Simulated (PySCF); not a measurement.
Gas-phase reaction: 3 HBNH + 2 NH3 = 3 H2BNH2 + 2 N

Method: PySCF energies plus ideal-gas RRHO corrections (1 bar). † marks an energy on the PBE0/def2-TZVP geometry and frequencies; other levels use their own. MP2 and CCSD(T) freeze the core. 6-31G* has spherical d functions here. Open shells (unrestricted): N (multiplicity 4); the rest are closed-shell singlets. B3LYP is the form with VWN-RPA correlation. HBNH, H2BNH2: computed as isolated molecules; such fragments, hydroxides, amides, oligomers or adducts are transient or little studied in the gas. MP2 isn't extrapolated to the basis-set limit. CCSD(T) isn't extrapolated to the basis-set limit.

```json
[
 {"level": "B3LYP/6-31G*", "ΔH°(298 K), kJ": "…"},
 {"level": "CCSD(T)/def2-SVP†", "ΔH°(298 K), kJ": "506"},
 {"level": "CCSD(T)/def2-TZVPP†", "ΔH°(298 K), kJ": "571"},
 {"level": "HF/def2-TZVP†", "ΔH°(298 K), kJ": "…"},
 {"level": "MP2/def2-TZVPP†", "ΔH°(298 K), kJ": "638"},
 {"level": "PBE/def2-SVP", "ΔH°(298 K), kJ": "675"},
 {"level": "ωB97X-V/def2-TZVP†", "ΔH°(298 K), kJ": "…"}
]
```

Question: Some entries are withheld; supply them.

Answer: 
- B3LYP/6-31G*, ΔH°(298 K), kJ: 552
- HF/def2-TZVP†, ΔH°(298 K), kJ: 81
- ωB97X-V/def2-TZVP†, ΔH°(298 K), kJ: 605
